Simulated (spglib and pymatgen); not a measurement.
Gd3(GaNi3)2: a form to analyse

Gd3(GaNi3)2: cubic, a = 8.9338 Å, b = 8.9338 Å, c = 8.9338 Å, α = 90.00°, β = 90.00°, γ = 90.00°.

Question: Give the spacings of the planes (2 -1 0) and (-1 2 2) and the angle between them.

Answer: d(2 -1 0) = 3.995 Å, d(-1 2 2) = 2.978 Å, angle between normals 126.6°; both lie in the zone [-2 -4 3].

Question: Give the spacings of the planes (121) and (1 1 -2) and the angle between them.

Answer: d(121) = 3.647 Å, d(1 1 -2) = 3.647 Å, angle between normals 80.4°; both lie in the zone [-5 3 -1].

Question: Give the spacings of the planes (3 -1 1) and (3 1 -1) and the angle between them.

Answer: d(3 -1 1) = 2.694 Å, d(3 1 -1) = 2.694 Å, angle between normals 50.5°; both lie in the zone [011].

Structure: Materials Project mp-1191116, relaxed with DFT. Analysis: spglib and pymatgen, 0.01 Å.
